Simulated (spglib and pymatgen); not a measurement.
An unreduced description of a crystal follows.

```cif
data_Nd3NiSi3
_chemical_formula_sum 'Nd3 Ni1 Si3'
_space_group_name_H-M_alt 'P 1'
_space_group_IT_number 1
_cell_length_a 9.47620
_cell_length_b 5.91466
_cell_length_c 4.32985
_cell_angle_alpha 137.059
_cell_angle_beta 76.794
_cell_angle_gamma 108.185
loop_
_space_group_symop_operation_xyz
  'x, y, z'
loop_
_atom_site_label
_atom_site_type_symbol
_atom_site_fract_x
_atom_site_fract_y
_atom_site_fract_z
_atom_site_occupancy
Nd1 Nd 0.86907 0.61861 0.13555 1
Nd2 Nd 0.13431 0.25123 0.13555 1
Nd3 Nd 0.50613 0.93714 0.63555 1
Ni1 Ni 0.63831 0.50323 0.63555 1
Si1 Si 0.77665 0.07240 0.13555 1
Si2 Si 0.22319 0.79567 0.13555 1
Si3 Si 0.38603 0.37709 0.63555 1
```

Question: Reduce this cell to its standard setting and name the space group.

Answer: Orthorhombic, point group mm2, Pearson symbol oI14; the primitive cell holds 7 atoms. Sites, in one of the equivalent choices of origin:

Space group Imm2 (No. 44); a = 4.029 Å, b = 4.330 Å, c = 18.006 Å, α = β = γ = 90.00°

```json
[
 {"atom": "Nd", "site": "2b", "symmetry": "mm2", "x": "0.5000", "y": "0.0000", "z": "0.1853"},
 {"atom": "Nd", "site": "2b", "symmetry": "mm2", "x": "0.0000", "y": "0.5000", "z": "0.3179"},
 {"atom": "Nd", "site": "2a", "symmetry": "mm2", "x": "0.0000", "y": "0.0000", "z": "0.9993"},
 {"atom": "Si", "site": "2b", "symmetry": "mm2", "x": "0.5000", "y": "0.0000", "z": "0.3641"},
 {"atom": "Si", "site": "2b", "symmetry": "mm2", "x": "0.0000", "y": "0.5000", "z": "0.1408"},
 {"atom": "Si", "site": "2a", "symmetry": "mm2", "x": "0.0000", "y": "0.0000", "z": "0.5594"},
 {"atom": "Ni", "site": "2a", "symmetry": "mm2", "x": "0.0000", "y": "0.0000", "z": "0.4332"}
]
```

The structure is the DFT-relaxed one (GGA, GGA+U or r2SCAN) of Materials Project entry mp-1220236. Analysis: spglib and pymatgen, 0.01 Å.
